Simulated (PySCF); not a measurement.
Gas-phase reaction: SnF4 + 4 HF = SnH4 + 4 F2

Computed with PySCF and rigid-rotor harmonic-oscillator thermochemistry at 1 bar. † marks an energy on the PBE0/def2-TZVP geometry and frequencies; other levels use their own. CCSD(T) freezes the core. All species are closed-shell singlets. Sn: scalar-relativistic def2 core potential, no spin-orbit coupling. CCSD(T) isn't extrapolated to the basis-set limit.

CCSD(T)/def2-SVP† gives ΔH°(298 K) = 2161 kJ.

Problem. What do BLYP/def2-TZVP†, PBE0/def2-TZVP, HF/def2-TZVP† give?

Solution. BLYP/def2-TZVP†: 2132 kJ; PBE0/def2-TZVP: 2236 kJ; HF/def2-TZVP†: 2432 kJ. For scale, ΔH°(298 K) is 2161 kJ at this level, 2248 kJ at ωB97M-V/def2-TZVP†, and runs from 1539 to 2432 kJ over the 18 levels computed.
